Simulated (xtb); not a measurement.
C$_{3}$H$_{8}$O, charge +1, doublet, geometry from GFN2-xTB (a state made from the parent by changing its charge; the spin is typed, not shown lowest), atoms displaced at random by about 0.1 Å a coordinate. Base run: GFN1-xTB (xtb).

Here is a job for xtb.
```
$ xtb mol.xyz --gfn 1 --chrg 1 --uhf 1 --opt --json

# file mol.xyz
12

C     -1.12364777     0.89758459    -0.25039858
C     -0.01416479    -0.14672165    -0.18801161
C      1.50216005     0.18702091     0.05250792
O      0.01268948    -1.31333123     0.48606490
H     -0.92101998     1.78559292    -0.71387440
H     -1.32345138     1.46305137     0.80072833
H     -1.98570189     0.52488239    -0.72545066
H      0.10970740    -0.28726315    -1.12257231
H      1.51691117     0.62708073     0.98468351
H      2.11633546    -0.45962839    -0.24015611
H      1.61396566     1.22607073    -0.67793759
H     -1.07602513    -1.45735338     0.61728798
```

Each row names what was changed in the base input (with any setting that the change needs).

```
change               ΔE vs base (kcal/mol)  optimiser steps
-------------------  ---------------------  ---------------
base                                 0.000               16
opt level = vtight                  -0.006               24
engine = inertial                    0.027                -
alpb = dmf                          -56.48               15
opt level = extreme                 -0.006               26
engine = lbfgs                       0.000                -
opt level = sloppy                   0.078                8
opt level = loose                    0.078                8
opt level = tight                   -0.006               22
opt level = lax                      0.006               14
```
